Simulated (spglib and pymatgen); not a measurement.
Space group P2₁ (No. 4); a = 7.330 Å, b = 7.342 Å, c = 8.405 Å, α = γ = 90.00°, β = 96.33°

```csv
atom,site,symmetry,x,y,z
Cu,2a,1,0.3619,0.5905,0.0882
Cu,2a,1,0.3191,0.1084,0.5875
Te,2a,1,0.1278,0.4584,0.3880
Te,2a,1,0.6466,0.2292,0.2333
Pb,2a,1,0.1264,0.1000,0.0610
Cl,2a,1,0.5508,0.3243,0.6214
Cl,2a,1,0.1080,0.3418,0.7717
O,2a,1,0.5398,0.4710,0.2422
O,2a,1,0.1457,0.4748,0.1631
O,2a,1,0.8683,0.4178,0.3763
O,2a,1,0.7959,0.2550,0.0579
O,2a,1,0.1915,0.2087,0.3916
O,2a,1,0.4629,0.1509,0.0635
```

**Question.** Compute the powder pattern for Cu Kα radiation (λ = 1.54184 Å).

**Answer.** Simulated powder pattern, Cu Kα, λ = 1.54184 Å (kinematic, ideal powder, no thermal factors, no anomalous dispersion; the 30 strongest lines at most, above 1 %, up to 2θ = 90°):

```
2θ (°)  d (Å)  I/Imax (%)       hkl
------  -----  ----------  --------
10.59   8.353          40     (001)
16.07   5.515          68     (011)
23.35   3.809          32  (-1 0 2)
24.24   3.671          36     (020)
24.52   3.630          77     (012)
25.58   3.482          33  (-2 0 1)
26.36   3.381          38  (-1 1 2)
26.52   3.361          70     (021)
27.20   3.278          29     (120)
27.33   3.263          98     (210)
27.78   3.212          21     (201)
28.37   3.146         100  (-2 1 1)
28.50   3.132          85     (112)
28.76   3.105          31  (-1 2 1)
29.77   3.002          38     (121)
30.38   2.942          89     (211)
32.47   2.757          45     (022)
33.13   2.704          17  (-2 1 2)
33.15   2.702          51  (-1 0 3)
33.91   2.643          58  (-1 2 2)
35.40   2.536          19  (-1 1 3)
37.88   2.375          46     (113)
38.82   2.320          39     (130)
42.77   2.114          18  (-3 1 2)
46.66   1.947          22     (231)
48.56   1.875          32  (-3 1 3)
50.09   1.821          26     (400)
52.67   1.738          21     (303)
53.43   1.715          18  (-3 3 1)
68.32   1.373          19  (-1 4 4)
```

The structure is the DFT-relaxed one (GGA, GGA+U or r2SCAN) of Materials Project entry mp-1192807. By spglib and pymatgen, symprec 0.01 Å.
